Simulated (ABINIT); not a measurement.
Short convergence ladders for Re (P-3m1, 2 atoms in the cell)

```xyz
2
Lattice="1.3731 -2.3783 0.0000 1.3731 2.3783 0.0000 0.0000 0.0000 4.4377" Properties=species:S:1:pos:R:3 pbc="T T T"
Re     1.3731     0.7928     1.1594
Re     1.3731    -0.7928     3.3283
```

Base method: PBE, norm-conserving pseudopotentials (PseudoDojo nc-sr-05 PBE standard) (plane waves; ABINIT).

Base settings: pseudos = [Re.upf]; ecut = 72 Ry; ixc = 11; occopt = 7; tsmear = 0.1 eV; ngkpt = 5 5 3; nshiftk = 1; shiftk = 0 0 0; potentials = PseudoDojo nc-sr-05 PBE standard; nband = 21.

The count of work is k-points × plane waves × bands × iterations; it is no time. 

**The cutoff for other potential files**

Level: DFT, PBE, plane waves, PAW (JTH v2.0 PBE PAW).

In this ladder: pseudos = [Re.GGA_PBE-JTH.xml]; potentials = JTH v2.0 PBE PAW; pawxcdev = 0. Moved along: pawecutdg.

The second cell is the first with its lattice scaled by 0.98.

The mesh stays at the base's, so the ladder's end is converged at best in this setting alone.

Only quantities that move along the ladder and can be compared are tabulated.

```csv
ecut,free energy less the last step's (meV/atom),energy of the compressed cell less the first (meV/atom),pressure (GPa),largest difference of a force vector from the last step's (eV/Å),count of work / last
18 Ry,837.66,118.79,-27.66,0.016,0.11
22 Ry,427.06,117.93,1.62,0.070,0.13
28 Ry,191.67,126.30,4.41,0.014,0.19
34 Ry,74.52,125.63,7.59,0.008,0.26
40 Ry,32.73,126.35,9.25,0.000,0.35
48 Ry,14.65,125.99,9.93,0.002,0.42
60 Ry,4.69,125.76,9.94,0.002,0.64
80 Ry,0.00,125.65,10.21,0.000,1.0
```

Coarsest ecut that holds the energy of the compressed cell less the first within 2 meV/atom of the last step, with all finer ones: 28 Ry, at 0.19 of the last step's count of work; the step before is off by 7.7 meV/atom.

Coarsest ecut that holds the free energy within 2 meV/atom: not settled: the last two steps still differ by 4.7 meV/atom, over half the tolerance, so the ladder does not show it.

Coarsest ecut that holds the pressure within 0.5 GPa: not settled: the last two steps still differ by 0.27 GPa, over half the tolerance, so the ladder does not show it.

At the lowest cutoff the pressure lies 37.9 GPa under the last step's, the usual sign of Pulay stress in an incomplete plane-wave basis.

**The cutoff for other potential files**

Level: DFT, PBE, plane waves, norm-conserving pseudopotentials (PseudoDojo nc-fr-04 PBE standard).

In this ladder: potentials = PseudoDojo nc-fr-04 PBE standard.

The second cell is the first with its lattice scaled by 0.98.

The mesh stays at the base's, so the ladder's end is converged at best in this setting alone.

Only quantities that move along the ladder and can be compared are tabulated.

| ecut | free energy less the last step's (meV/atom) | energy of the compressed cell less the first (meV/atom) | pressure (GPa) | largest difference of a force vector from the last step's (eV/Å) | count of work / last |
|---|---|---|---|---|---|
| 32 Ry | 2101.47 | 141.79 | -58.43 | 0.009 | 0.11 |
| 40 Ry | 579.16 | 121.29 | -20.85 | 0.007 | 0.15 |
| 50 Ry | 65.40 | 125.73 | 4.25 | 0.004 | 0.23 |
| 62 Ry | 4.38 | 125.91 | 10.07 | 0.001 | 0.32 |
| 72 Ry | 3.09 | 125.84 | 10.20 | 0.000 | 0.40 |
| 86 Ry | 1.60 | 125.80 | 10.22 | 0.001 | 0.46 |
| 108 Ry | 1.00 | 125.74 | 10.20 | 0.001 | 0.72 |
| 144 Ry | 0.00 | 125.61 | 10.21 | 0.000 | 1.0 |

Coarsest ecut that holds the pressure within 0.2 GPa of the last step, with all finer ones: 62 Ry, at 0.32 of the last step's count of work; the step before is off by 6.0 GPa.

Coarsest ecut that holds the forces within 0.005 eV/Å of the last step, with all finer ones: 50 Ry, at 0.23 of the last step's count of work; the step before is off by 0.007 eV/Å.

State of the free energy at the end of the ladder: still drifting one way, by 1.6 meV/atom over the last two steps, so the last step is no safe reference.

The energy difference between the two cells stays within 1 meV/atom of the last step's from 50 Ry on, the total only from 108 Ry on: much of the error is common to both cells and cancels.

At the lowest cutoff the pressure lies 68.6 GPa under the last step's, the usual sign of Pulay stress in an incomplete plane-wave basis.

**The relaxed cell against the cutoff**

On Re (P6_3/mmc, 2 atoms in the cell): atoms on their sites.

In this ladder: kptopt = 1; ionmov = 2; ntime = 40; tolmxf = 0.0001 Ha/bohr; optcell = 2; dilatmx = 1.08; ecutsm = 0.5 Ha.

The mesh stays at the base's, so the ladder's end is converged at best in this setting alone.

Only quantities that move along the ladder and can be compared are tabulated.

| ecut | relaxed volume (Å³/atom) | relaxation steps |
|---|---|---|
| 36 Ry | 14.964 | 11 |
| 44 Ry | 14.955 | 8 |
| 50 Ry | 14.887 | 8 |
| 62 Ry | 14.883 | 7 |
| 72 Ry | 14.882 | 7 |
| 86 Ry | 14.882 | 7 |
| 108 Ry | 14.881 | 7 |
| 144 Ry | 14.880 | 7 |

Coarsest ecut that holds the relaxed volume within 0.015 Å³/atom of the last step, with all finer ones: 50 Ry; the step before is off by 0.075 Å³/atom.

At the lowest cutoff the cell relaxes to a volume 0.6 % larger than at the highest.

On the base run: the starting cell has typed, rounded lattice constants, without a prior relaxation at this level. Its lattice was rescaled by up to half a per cent. One atom was moved a little off its site on purpose. Spin polarisation is off. Without a gap this mesh is coarse (it stands for a supercell whose shortest vector is 13 Å).
